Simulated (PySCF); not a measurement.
Gas-phase reaction: 3 SnO₂ + 4 ICl ⇌ SnI₄ + 4 ClO + Sn₂O₂

Energies from PySCF (xtb for GFN2), thermal terms from the rigid-rotor harmonic-oscillator model, ideal gas at 1 bar. † marks an energy on the PBE0/def2-TZVP geometry and frequencies; other levels use their own. Open shells (unrestricted): ClO (multiplicity 2); the rest are closed-shell singlets. GFN2 has no spin-polarisation term. Spin-orbit splitting is ignored; it lowers the true energy and changes the entropy of ClO. B3LYP is the form with VWN-RPA correlation. I, Sn: scalar-relativistic def2 core potential, no spin-orbit coupling. SnO₂, Sn₂O₂: computed as isolated molecules; such fragments, hydroxides, amides, oligomers or adducts are transient or little studied in the gas.

| level | ΔH°(298 K), kJ |
|---|---|
| B3LYP/def2-TZVP† | -175 |
| BLYP/def2-TZVP† | ___ |
| GFN2-xTB | 157 |
| M06-2X/def2-TZVP† | -250 |
| PBE/def2-SVP | ___ |
| PBE0/def2-TZVP | ___ |
| r2SCAN/def2-TZVP† | ___ |
| LDA/def2-TZVP† | -138 |
| ωB97X-V/def2-TZVP† | -255 |

Problem. Some entries are withheld; supply them.

Solution. 
- BLYP/def2-TZVP†, ΔH°(298 K), kJ: -57
- PBE/def2-SVP, ΔH°(298 K), kJ: -189
- PBE0/def2-TZVP, ΔH°(298 K), kJ: -247
- r2SCAN/def2-TZVP†, ΔH°(298 K), kJ: -209
